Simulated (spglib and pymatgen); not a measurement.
The cell below is in an arbitrary setting: basis, origin, orientation and order of atoms are not standard.

```
CELL_PARAMETERS angstrom
     -0.61579     5.05473    -3.61351
     -1.57002   -10.20485    -3.21821
     -3.17833    -9.94813     2.80958
ATOMIC_POSITIONS crystal
  Cu 0.97385 0.84458 0.89203
  F  0.67708 0.61017 0.36085
  F  0.20826 0.07899 0.89203
  F  0.73944 0.61017 0.89203
  F  0.27062 0.07899 0.42321
  F  0.20826 0.61017 0.36085
  F  0.73944 0.07899 0.42321
  Rb 0.22385 0.59458 0.89203
  Rb 0.72385 0.09458 0.89203
  Tl 0.47385 0.34458 0.89203
```

Task: Find the space group, the conventional cell and the occupied Wyckoff positions.

Result: Cubic, point group m-3m, Pearson symbol cF40; the primitive cell holds 10 atoms. Sites, in one of the equivalent choices of origin:

Space group Fm-3m (No. 225); a = b = c = 8.8303 Å, α = β = γ = 90.00°

```csv
atom,site,symmetry,x,y,z
Rb,8c,-43m,0.2500,0.2500,0.2500
Tl,4a,m-3m,0.0000,0.0000,0.0000
Cu,4b,m-3m,0.5000,0.5000,0.5000
F,24e,4m.m,0.0000,0.0000,0.2656
```

Structure: Materials Project mp-1113791, relaxed with DFT. (spglib and pymatgen; tolerance 0.01 Å.)
